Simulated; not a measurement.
This singlet lies 1.08 eV below the relaxed triplet at the level composite: frozen-core CCSD(T) with HF/cc-pVQZ and the correlation energy extrapolated as X^-3 from cc-pVTZ and cc-pVQZ, plus CCSDT(Q) minus CCSD(T) in cc-pVDZ // B3LYP-D3(BJ)/def2-TZVP.

A geometry relaxed with B3LYP-D3(BJ)/def2-TZVP, charge 0, multiplicity 1:

```xyz
6

H      1.8003     0.3112    -1.2535
Si    -1.0761     0.0831     0.0262
H     -1.8508    -0.1930    -1.2026
Si     1.0761    -0.0831    -0.0262
H     -1.8003    -0.3112     1.2535
H      1.8508     0.1931     1.2026
```

Task: Write the SMILES of this molecule.

Result: `[SiH2]=[SiH2]`
